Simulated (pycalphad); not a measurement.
Source of the numbers: pycalphad with the COST 507 light-alloy database (1999); pressure 1 atm. These are 1990s assessments: newer ones move some temperatures and phases.

# Al-1.286Sn-2.714Zn (wt.%): equilibrium cooling sequence

| T (K) | phases above | phases below |
|---|---|---|
| 927.1 | liquid | fcc + liquid |
| 494.4 | fcc + liquid | bct (Sn) + fcc + liquid |
| 494.3 | bct (Sn) + fcc + liquid | bct (Sn) + fcc |

Changes were sought between steps of 40 K, so a narrower field can be missed.
